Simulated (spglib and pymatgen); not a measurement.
Space group Cmcm (No. 63); a = 4.027 Å, b = 16.733 Å, c = 3.999 Å, α = β = γ = 90.00°

```tsv
atom	site	symmetry	x	y	z
Ce	4c	m2m	0.0000	0.6106	0.2500
Fe	4c	m2m	0.0000	0.1753	0.7500
Si	4c	m2m	0.0000	0.0401	0.7500
Si	4c	m2m	0.0000	0.2502	0.2500
```

**Question.** Compute the powder pattern for Mo Kα radiation (λ = 0.71073 Å).

**Answer.** Simulated powder pattern, Mo Kα, λ = 0.71073 Å (kinematic, ideal powder, no thermal factors, no anomalous dispersion; the 30 strongest lines at most, above 1 %, up to 2θ = 45°):

| 2θ (°) | d (Å) | I/Imax (%) | hkl |
|---|---|---|---|
| 9.75 | 4.183 | 34 | (040) |
| 10.41 | 3.916 | 14 | (110) |
| 11.30 | 3.608 | 25 | (021) |
| 14.12 | 2.891 | 19 | (041) |
| 14.59 | 2.798 | 74 | (111) |
| 15.87 | 2.574 | 68 | (150) |
| 16.15 | 2.529 | 100 | (131) |
| 17.87 | 2.288 | 42 | (061) |
| 18.90 | 2.164 | 20 | (151) |
| 20.33 | 2.014 | 34 | (200) |
| 20.47 | 2.000 | 34 | (002) |
| 22.11 | 1.853 | 19 | (081) |
| 22.59 | 1.814 | 8.4 | (240) |
| 22.72 | 1.804 | 8.3 | (042) |
| 23.32 | 1.758 | 8.1 | (221) |
| 24.31 | 1.688 | 28 | (190) |
| 24.84 | 1.652 | 7.7 | (241) |
| 26.01 | 1.579 | 34 | (152) |
| 26.62 | 1.544 | 7.7 | (0 10 1) |
| 27.20 | 1.511 | 25 | (261) |
| 29.01 | 1.419 | 24 | (202) |
| 30.21 | 1.364 | 15 | (281) |
| 30.74 | 1.341 | 14 | (1 11 1) |
| 31.98 | 1.290 | 23 | (192) |
| 33.14 | 1.246 | 7.9 | (350) |
| 33.29 | 1.241 | 12 | (331) |
| 33.47 | 1.234 | 12 | (133) |
| 39.27 | 1.057 | 8.9 | (352) |
| 40.46 | 1.028 | 7.2 | (2 14 0) |
| 43.65 | 0.956 | 8.9 | (392)+(1 17 0) |

The structure is the DFT-relaxed one (GGA, GGA+U or r2SCAN) of Materials Project entry mp-1025523. By spglib and pymatgen, symprec 0.01 Å.
